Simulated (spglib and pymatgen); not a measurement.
# RbCa2Ta3O10 in P4/mmm

Space group P4/mmm (No. 123); a = b = 3.9414 Å, c = 15.3127 Å, α = β = γ = 90.00°

| atom | site | symmetry | x | y | z |
|---|---|---|---|---|---|
| Rb | 1d | 4/mmm | 0.5000 | 0.5000 | 0.5000 |
| Ca | 2h | 4mm | 0.5000 | 0.5000 | 0.1502 |
| Ta | 1a | 4/mmm | 0.0000 | 0.0000 | 0.0000 |
| Ta | 2g | 4mm | 0.0000 | 0.0000 | 0.2800 |
| O | 2g | 4mm | 0.0000 | 0.0000 | 0.3974 |
| O | 4i | 2mm. | 0.0000 | 0.5000 | 0.2526 |
| O | 2f | mmm. | 0.0000 | 0.5000 | 0.0000 |
| O | 2g | 4mm | 0.0000 | 0.0000 | 0.1288 |

The cell is strained by -3 % along [001]; perpendicular directions and fractional coordinates are kept.

What space group results, and how do the sites split?

Tetragonal, point group 4/mmm (order 16, from 16), Pearson symbol tP16. (No energy is implied.) Sites in one of the equivalent settings:

Space group P4/mmm (No. 123); a = 3.9414 Å, b = 3.9414 Å, c = 14.8533 Å, α = 90.00°, β = 90.00°, γ = 90.00°

```tsv
atom	site	symmetry	x	y	z
Rb	1d	4/mmm	0.5000	0.5000	0.5000
Ca	2h	4mm	0.5000	0.5000	0.1502
Ta	1a	4/mmm	0.0000	0.0000	0.0000
Ta	2g	4mm	0.0000	0.0000	0.2800
O	2g	4mm	0.0000	0.0000	0.3974
O	4i	2mm.	0.0000	0.5000	0.2526
O	2f	mmm.	0.0000	0.5000	0.0000
O	2g	4mm	0.0000	0.0000	0.1288
```

Coordinates from mp-6680 of the Materials Project (computed, not measured). Analysis: spglib and pymatgen, 0.01 Å.
